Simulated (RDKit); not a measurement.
Job for RDKit: UFF on C3H9N (SMILES CN(C)C).

```python
from rdkit import Chem
from rdkit.Chem import AllChem, rdDetermineBonds

blocks = [
'''13

C    -0.65353468   -1.22221753    0.01706517
N     0.15792665   -0.09447205    0.43343443
C    -0.62356783    1.12447922    0.51751856
C     1.31901027    0.07266261   -0.41955760
H    -1.48394165   -1.35783817    0.71174557
H    -1.07398909   -1.09558572   -0.99749655
H    -0.05270246   -2.13300398    0.02187988
H    -1.04176303    1.43292317   -0.45825480
H    -0.00064663    1.93914664    0.89014111
H    -1.45395462    0.98528314    1.21151693
H     1.93945676    0.88851848   -0.04540748
H     1.05089476    0.30022004   -1.46764713
H     1.91681154   -0.84011583   -0.41493806
''',
]
mol = None
for b in blocks:
    f = Chem.MolFromXYZBlock(b)
    rdDetermineBonds.DetermineBonds(f, charge=0)
    mol = f if mol is None else Chem.CombineMols(mol, f)
Chem.SanitizeMol(mol)
print(Chem.MolToSmiles(Chem.RemoveHs(mol)))
ff = AllChem.UFFGetMoleculeForceField(mol, vdwThresh=100.0, ignoreInterfragInteractions=False)
e = ff.CalcEnergy()
print(f'UFF energy {e:.6f} kcal/mol')
```

It printed:

```
CN(C)C
UFF energy 9.459275 kcal/mol
```

The run finished.

Cost: about 0.04 core-seconds (a rough figure).
